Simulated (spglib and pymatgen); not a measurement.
# SrLaMgRuO6 in Pc

```cif
data_La2Mg2O12Ru2Sr2
_chemical_formula_sum 'Sr2 La2 Mg2 Ru2 O12'
_space_group_name_H-M_alt 'Pc'
_space_group_IT_number 7
_space_group_name_Hall 'P -2yc'
_cell_length_a 5.64067
_cell_length_b 5.65088
_cell_length_c 9.72355
_cell_angle_alpha 90.000
_cell_angle_beta 125.174
_cell_angle_gamma 90.000
loop_
_space_group_symop_operation_xyz
  'x, y, z'
  'x, -y, z+1/2'
loop_
_atom_site_label
_atom_site_type_symbol
_atom_site_symmetry_multiplicity
_atom_site_Wyckoff_symbol
_atom_site_fract_x
_atom_site_fract_y
_atom_site_fract_z
_atom_site_occupancy
Sr1 Sr 2 a 0.24510 0.22630 0.74900 1
La1 La 2 a 0.76000 0.28230 0.24950 1
Mg1 Mg 2 a 0.50010 0.24720 0.49930 1
Ru1 Ru 2 a 0.99920 0.24880 0.99960 1
O1 O 2 a 0.76660 0.03820 0.04230 1
O2 O 2 a 0.22610 0.52660 0.46190 1
O3 O 2 a 0.16630 0.02890 0.45800 1
O4 O 2 a 0.81760 0.51580 0.04010 1
O5 O 2 a 0.32760 0.23970 0.24320 1
O6 O 2 a 0.69140 0.73260 0.25700 1
```

Problem. Do the factor-group analysis of the Γ-point phonons.

Solution. Point group m, 20 atoms in the primitive cell, 60 modes. Γ = 30A' + 30A''. Acoustic: 2A' + A''. IR active: 28A' + 29A''. Raman active: 28A' + 29A''. Silent: none. (Labels as in phonopy's character tables, standard setting.)

Coordinates from mp-1218208 of the Materials Project (computed, not measured). By spglib and pymatgen, symprec 0.01 Å.
